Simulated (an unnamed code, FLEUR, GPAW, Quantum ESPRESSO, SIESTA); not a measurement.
## HfNi (P1, 4 atoms in the cell) computed with different codes at matched settings

Self-consistent single point.

```yaml
crystal:
  lattice:
    - [1.60093, -4.91694, 0.00000]
    - [1.60093, 4.91694, 0.00000]
    - [0.00000, 0.00000, 4.03489]
  atoms:
    - { symbol: Hf, position: [0.85959, 0.13978, 0.74521] }
    - { symbol: Hf, position: [0.14608, 0.86198, 0.24918] }
    - { symbol: Ni, position: [0.57669, 0.40886, 0.75596] }
    - { symbol: Ni, position: [0.41764, 0.58938, 0.24965] }
```

Shared settings, as the unnamed code writes them: kpoints.mp_grid.grid = 4 4 3; scf.occupations.method = fermi_dirac; scf.occupations.width = 0.1 eV. Potentials and cutoffs stand in the table.

```
code                                                                                                                                      model  pressure (GPa)  largest force (eV/Å)           cutoff
----------------  -----------------------------------------------------------------------------------------------------------------------------  --------------  --------------------  ---------------
unnamed                                                                                                         PBEsol, PAW files made with PBE           -2.12                 0.303          default
Quantum ESPRESSO                                                                           PBEsol, GBRV 1.5 ultrasoft (PBESOL) pseudopotentials           -2.29                 0.297            50 Ry
SIESTA            GGA PBEsol, numerical atomic orbitals DZP, PseudoDojo PBEsol standard norm-conserving potentials (rewritten from UPF to PSML)           -6.46                 0.266      grid 400 Ry
GPAW                                                                                      PBEsol, GPAW PAW datasets PBEsol (made by gpaw-setup)           -1.30                 0.312           850 eV
FLEUR                                                                           PBEsol, all-electron FLAPW (FLEUR), scalar-relativistic valence               –                 0.335  Kmax 3.4 1/bohr
```

Size of the force on each atom (eV/Å): Sizes of forces hide their directions.

```
code                Hf1    Hf2    Ni3    Ni4
----------------  -----  -----  -----  -----
unnamed           0.168  0.286  0.303  0.255
Quantum ESPRESSO  0.175  0.296  0.297  0.240
SIESTA            0.141  0.221  0.266  0.163
GPAW              0.168  0.285  0.312  0.242
FLEUR             0.192  0.330  0.335  0.300
```

A dash marks a value that a program does not give, or that is left out as unsure.

On the unnamed code's run: spin-orbit coupling is off. Spin polarisation is off.

The spread over the programs that give each value: pressure within 5.16 GPa; largest force within 0.069 eV/Å.

SIESTA uses small atom-centred bases, whose incompleteness enters pressures, forces and empty levels differently from a plane-wave cutoff. FLEUR treats all electrons, but the usual bases taken here (sphere radii, linearisation, local orbitals, empty states) were not tested for convergence, so the values are no reference for the others. The unnamed code's pressure is given at a fixed set of plane waves, as the other plane-wave codes print theirs; with its correction for the finite basis it is -2.05 GPa. In the pressure, SIESTA (by 4.34) lies more than 1 GPa from the median of the plane-wave programs. In the force vectors, SIESTA (by 0.084) lies more than 0.08 eV/Å from the median of the plane-wave programs.

On the base mesh (6 6 5) the same programs gave: the unnamed code pressure -1.85 GPa; Quantum ESPRESSO pressure -2.02 GPa; GPAW pressure -1.00 GPa; SIESTA pressure -6.20 GPa.

The starting cell comes from a database of computed structures (which also holds hypothetical and non-ambient phases and stackings), without a prior relaxation at this level. Its atoms were displaced at random from the sites of space group no. 63.

Left out of this page: CP2K (on another mesh).

Keys are those of the unnamed code.
